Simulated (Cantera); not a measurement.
Source: NASA polynomial tables (part measured, part estimated), evaluated in Cantera. Values are per mole of reaction as written; species without (g) are pure solids or liquids, kept so even where they would boil at 1 bar.

3 Na2O → O3(g) + 6 Na(g)

```tsv
T (K)	ΔH° (kJ)	ΔS° (J/K)	ΔG° (kJ)	log10 K	condensed phases
773	2004.7	870.2	1332.1	-90.01	Na2O(s)
923	1990.1	852.9	1202.8	-68.07	Na2O(s)
1073	…	…	…	…	Na2O(s)
1223	1957.6	822.5	951.6	-40.64	Na2O(s)
1373	…	…	…	…	Na2O(s)
1523	1737.4	660.5	731.4	-25.08	Na2O(l)
```

Problem. Fill in the missing entries.

Solution. 
- 1073, ΔH° (kJ): 1974.4
- 1073, ΔS° (J/K): 837.2
- 1073, ΔG° (kJ): 1076.1
- 1073, log10 K: -52.38
- 1373, ΔH° (kJ): 1899.7
- 1373, ΔS° (J/K): 775.6
- 1373, ΔG° (kJ): 834.7
- 1373, log10 K: -31.76
